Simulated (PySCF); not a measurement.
Ligand exchange on a metal centre used in film growth or etching (Nb Cl-OH). Isolated molecules, 0 K electronic values unless said otherwise. One relaxed conformer stands for each flexible species; it need not be the lowest.

Quantity: redistribution energy (mixed species minus the weighted end members), in kcal/mol.

Level 1: B3LYP-D3(BJ)/def2-TZVP // BP86-D3(BJ)/def2-SVP (PySCF)
Level 2: PBE-D3(BJ)/def2-TZVP // BP86-D3(BJ)/def2-SVP (PySCF)
Level 3: BP86/6-31G* (LANL2DZ on Nb) // BP86-D3(BJ)/def2-SVP (PySCF)
Level 4: frozen-core MP2/6-31G* (LANL2DZ on Nb) // BP86-D3(BJ)/def2-SVP (PySCF)

```json
[
 {"species": "2 of 5 Cl replaced by OH: [Nb(Cl)3(OH)2]", "level 1": "-3.24", "level 2": "-2.56", "level 3": "-2.42", "level 4": "-5.09"},
 {"species": "3 of 5 Cl replaced by OH: [Nb(Cl)2(OH)3]", "level 1": "-6.79", "level 2": "-7.19", "level 3": "-9.91", "level 4": "-10.6"},
 {"species": "4 of 5 Cl replaced by OH: [Nb(Cl)(OH)4]", "level 1": "-5.93", "level 2": "-5.59", "level 3": "-6.16", "level 4": "-9.05"}
]
```
